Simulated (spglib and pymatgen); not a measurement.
GdAlO₃ structure problem

```cif
data_Al4Gd4O12
_chemical_formula_sum 'Gd4 Al4 O12'
_space_group_name_H-M_alt 'Pnma'
_space_group_IT_number 62
_space_group_name_Hall '-P 2ac 2n'
_cell_length_a 5.30534
_cell_length_b 7.44563
_cell_length_c 5.24265
_cell_angle_alpha 90.000
_cell_angle_beta 90.000
_cell_angle_gamma 90.000
loop_
_atom_site_label
_atom_site_type_symbol
_atom_site_symmetry_multiplicity
_atom_site_Wyckoff_symbol
_atom_site_fract_x
_atom_site_fract_y
_atom_site_fract_z
_atom_site_occupancy
Gd1 Gd 4 c 0.03978 0.75000 0.49133 1
Al1 Al 4 a 0.00000 0.00000 0.00000 1
O1 O 8 d 0.21431 0.03868 0.71500 1
O2 O 4 c 0.01475 0.25000 0.07256 1
```

Treat the ions as point charges Gd +3, Al +3, O -2: what are the Madelung potentials and the lattice sum per formula unit?

Ewald energy -172.79 eV per GdAlO3 (-16671 kJ/mol). Potentials: Gd (4c) -29.76 V, Al (4a) -38.56 V, O (8d) 23.41 V, O (4c) 23.48 V (zero of potential: the cell average). This is the point-charge term alone, without repulsion, polarisation or covalency.

Structure: Materials Project mp-5223, relaxed with DFT. By spglib and pymatgen, symprec 0.01 Å.
